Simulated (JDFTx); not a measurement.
An input for a modified build of JDFTx (Ni(111), linear PCM (GLSSA13), water, 0.1 M NaCl; bohr, hartree) and the course of its log:

```
lattice \
  4.6436280312 2.3218140250 0.0000000000 \
  0.0000000000 4.0214998419 0.0000000000 \
  0.0000000000 0.0000000000 56.6917837388
coords-type Lattice
ion Ni 0.0000000000 0.0000000000 -0.1003189390 0
ion Ni 0.3333333333 0.3333333333 -0.0334396460 0
ion Ni 0.6666666667 0.6666666667 0.0334396460 0
ion Ni 0.0000000000 0.0000000000 0.1003189390 0
ion-species pseudo/ni_pbe_v1.4.upf
elec-cutoff 20 100
elec-ex-corr gga-PBE
coulomb-interaction Slab 001
coulomb-truncation-embed 0 0 0
kpoint-folding 12 12 1
elec-smearing Fermi 0.004
elec-n-bands 50
spintype z-spin
elec-initial-magnetization 2.8 no
initial-magnetic-moments Ni 0.7 0.7 0.7 0.7
elec-initial-charge -0.0261
electronic-scf nIterations 100 energyDiffThreshold 1e-08 mixFraction 0.3
fluid LinearPCM
pcm-variant GLSSA13
fluid-solvent H2O
fluid-cation Na+ 0.1
fluid-anion Cl- 0.1
fluid-minimize nIterations 400 knormThreshold 1e-11
wavefunction read f0.wfns
elec-initial-eigenvals f0.eigenvals
fluid-initial-state f0.fluidState
dump-name f0_q1.$VAR
dump End State Ecomponents EigStats BandEigs Forces ElecDensity IonicPositions Fillings Kpoints Dtot FluidDebug BoundCharge FluidDensity
```

```
[one cycle in 5 is shown, and the last three; fluid-solver lines are left out]
	FillingsUpdate:  mu: -0.219602688  nElectrons: 71.973900  magneticMoment: [ Abs: 3.10575  Tot: +2.68182 ]
SCF: Cycle:  0   F: -684.629047439869737   dF: +2.748e-01   |Residual|: 2.566e-01   |deigs|: 8.782e-04
	FillingsUpdate:  mu: -0.202826112  nElectrons: 71.973900  magneticMoment: [ Abs: 3.09789  Tot: +2.67974 ]
SCF: Cycle:  5   F: -684.903619157003959   dF: -1.057e-04   |Residual|: 6.844e-03   |deigs|: 2.846e-03
	FillingsUpdate:  mu: -0.188701972  nElectrons: 71.973900  magneticMoment: [ Abs: 3.11206  Tot: +2.67819 ]
SCF: Cycle: 10   F: -684.904198193587035   dF: -2.431e-05   |Residual|: 1.498e-03   |deigs|: 1.814e-03
	FillingsUpdate:  mu: -0.188037511  nElectrons: 71.973900  magneticMoment: [ Abs: 3.10509  Tot: +2.67689 ]
SCF: Cycle: 15   F: -684.904208451908062   dF: -2.238e-05   |Residual|: 9.362e-04   |deigs|: 9.510e-04
	FillingsUpdate:  mu: -0.188165173  nElectrons: 71.973900  magneticMoment: [ Abs: 3.09991  Tot: +2.67423 ]
SCF: Cycle: 20   F: -684.904208218909048   dF: +4.456e-07   |Residual|: 7.551e-04   |deigs|: 8.750e-04
	FillingsUpdate:  mu: -0.188798919  nElectrons: 71.973900  magneticMoment: [ Abs: 3.09592  Tot: +2.67320 ]
SCF: Cycle: 25   F: -684.904210287910360   dF: -1.879e-06   |Residual|: 3.349e-04   |deigs|: 2.439e-04
	FillingsUpdate:  mu: -0.188448336  nElectrons: 71.973900  magneticMoment: [ Abs: 3.09648  Tot: +2.67225 ]
SCF: Cycle: 30   F: -684.904210563701440   dF: -6.553e-07   |Residual|: 1.686e-04   |deigs|: 3.258e-04
	FillingsUpdate:  mu: -0.188395425  nElectrons: 71.973900  magneticMoment: [ Abs: 3.09623  Tot: +2.67213 ]
SCF: Cycle: 35   F: -684.904210783450026   dF: +7.508e-10   |Residual|: 6.234e-05   |deigs|: 2.401e-04
	FillingsUpdate:  mu: -0.188498276  nElectrons: 71.973900  magneticMoment: [ Abs: 3.09620  Tot: +2.67210 ]
SCF: Cycle: 40   F: -684.904210340921168   dF: -9.764e-08   |Residual|: 3.135e-04   |deigs|: 2.951e-05
	FillingsUpdate:  mu: -0.188438830  nElectrons: 71.973900  magneticMoment: [ Abs: 3.09620  Tot: +2.67211 ]
SCF: Cycle: 45   F: -684.904210788598789   dF: -1.589e-08   |Residual|: 1.822e-05   |deigs|: 1.046e-04
	FillingsUpdate:  mu: -0.188445807  nElectrons: 71.973900  magneticMoment: [ Abs: 3.09620  Tot: +2.67212 ]
SCF: Cycle: 50   F: -684.904210784638508   dF: -1.981e-07   |Residual|: 1.783e-05   |deigs|: 4.604e-05
	FillingsUpdate:  mu: -0.188435164  nElectrons: 71.973900  magneticMoment: [ Abs: 3.09621  Tot: +2.67215 ]
SCF: Cycle: 55   F: -684.904210002788773   dF: +9.662e-08   |Residual|: 5.211e-04   |deigs|: 2.339e-05
	FillingsUpdate:  mu: -0.188446295  nElectrons: 71.973900  magneticMoment: [ Abs: 3.09619  Tot: +2.67213 ]
SCF: Cycle: 60   F: -684.904210262060928   dF: -1.733e-07   |Residual|: 4.086e-04   |deigs|: 3.702e-05
	FillingsUpdate:  mu: -0.188450354  nElectrons: 71.973900  magneticMoment: [ Abs: 3.09617  Tot: +2.67212 ]
SCF: Cycle: 65   F: -684.904210725832741   dF: -4.332e-08   |Residual|: 1.229e-04   |deigs|: 1.764e-05
	FillingsUpdate:  mu: -0.188433896  nElectrons: 71.973900  magneticMoment: [ Abs: 3.09622  Tot: +2.67212 ]
SCF: Cycle: 70   F: -684.904210780528160   dF: +5.886e-09   |Residual|: 5.331e-05   |deigs|: 1.637e-05
	FillingsUpdate:  mu: -0.188445617  nElectrons: 71.973900  magneticMoment: [ Abs: 3.09622  Tot: +2.67212 ]
SCF: Cycle: 75   F: -684.904210249068228   dF: -1.507e-08   |Residual|: 4.175e-04   |deigs|: 5.326e-06
	FillingsUpdate:  mu: -0.188464393  nElectrons: 71.973900  magneticMoment: [ Abs: 3.09623  Tot: +2.67212 ]
SCF: Cycle: 80   F: -684.904210266288374   dF: -7.212e-08   |Residual|: 3.901e-04   |deigs|: 1.989e-05
	FillingsUpdate:  mu: -0.188426715  nElectrons: 71.973900  magneticMoment: [ Abs: 3.09625  Tot: +2.67213 ]
SCF: Cycle: 85   F: -684.904210565079438   dF: +2.021e-07   |Residual|: 2.886e-04   |deigs|: 6.148e-05
	FillingsUpdate:  mu: -0.188403446  nElectrons: 71.973900  magneticMoment: [ Abs: 3.09627  Tot: +2.67214 ]
SCF: Cycle: 90   F: -684.904208936344276   dF: +7.991e-07   |Residual|: 8.319e-04   |deigs|: 7.924e-05
	FillingsUpdate:  mu: -0.188423858  nElectrons: 71.973900  magneticMoment: [ Abs: 3.09627  Tot: +2.67216 ]
SCF: Cycle: 95   F: -684.904210770337727   dF: +1.337e-08   |Residual|: 6.136e-05   |deigs|: 4.734e-05
	FillingsUpdate:  mu: -0.188392033  nElectrons: 71.973900  magneticMoment: [ Abs: 3.09626  Tot: +2.67216 ]
SCF: Cycle: 97   F: -684.904210738490406   dF: +3.703e-08   |Residual|: 1.838e-04   |deigs|: 8.448e-05
	FillingsUpdate:  mu: -0.188403894  nElectrons: 71.973900  magneticMoment: [ Abs: 3.09625  Tot: +2.67214 ]
SCF: Cycle: 98   F: -684.904210781377742   dF: -4.289e-08   |Residual|: 6.830e-05   |deigs|: 5.286e-05
	FillingsUpdate:  mu: -0.188457946  nElectrons: 71.973900  magneticMoment: [ Abs: 3.09627  Tot: +2.67216 ]
SCF: Cycle: 99   F: -684.904210363436164   dF: +4.179e-07   |Residual|: 3.540e-04   |deigs|: 6.485e-05
SCF: None of the convergence criteria satisfied after 100 iterations.
IonicMinimize: Iter:   0  F: -684.904210363436164  |grad|_K:  0.000e+00
IonicMinimize: Converged (|grad|_K<1.000000e-04).
```

This run gave no converged result. The loop ran out of cycles short of its threshold. It has stalled and not diverged: the last ten energies span 2e-06 Ha, so the total is near its end, but levels, forces and charges aren't shown converged.
